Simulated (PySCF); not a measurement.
Gas-phase reaction: 4 SnCl3 + SnI4 = 2 SnI2 + 3 SnCl4

Energies from PySCF (xtb for GFN2), thermal terms from the rigid-rotor harmonic-oscillator model, ideal gas at 1 bar. † marks an energy on the PBE0/def2-TZVP geometry and frequencies; other levels use their own. MP2 and CCSD(T) freeze the core. Open shells (unrestricted): SnCl3 (multiplicity 2); the rest are closed-shell singlets. GFN2 has no spin-polarisation term. B3LYP is the form with VWN-RPA correlation. I, Sn: scalar-relativistic def2 core potential, no spin-orbit coupling. SnCl3: computed as isolated molecules; such fragments, hydroxides, amides, oligomers or adducts are transient or little studied in the gas. MP2 isn't extrapolated to the basis-set limit; its ΔH°(298 K) is -326.4 kJ in def2-SVP and -349.6 kJ in def2-TZVPP. CCSD(T) isn't extrapolated to the basis-set limit. The harmonic model lacks anharmonicity and excited electronic states, which grow with temperature; levels with a mode under 35 cm⁻¹ are left out. Soft modes under 120 cm⁻¹ make the harmonic entropy rough for SnCl3, SnI4, SnI2, SnCl4.

```tsv
level	ΔE electronic, kJ	ΔH°(298 K), kJ	ΔS°(298 K), J/K	ΔG°(1400 K), kJ
B3LYP/def2-TZVP†	-279	-278	-60	-192
BLYP/def2-TZVP†	-257	-256	-60	-170
CCSD(T)/def2-SVP†	-334	-332	-60	-247
GFN2-xTB	-169	-168	-75	-61
M06-2X/def2-TZVP†	-260	-259	-60	-173
MP2/def2-SVP†	-328	-326	-60	-241
MP2/def2-TZVPP†	-351	-350	-60	-264
PBE/def2-TZVP†	-264	-263	-60	-177
PBE0/def2-TZVP	-283	-281	-60	-196
LDA/def2-TZVP†	-286	-284	-60	-199
ωB97X-V/def2-TZVP†	-313	-311	-60	-226
```
ΔH° is lowest at MP2/def2-TZVPP† and highest at GFN2-xTB. No reference value is set beside these.
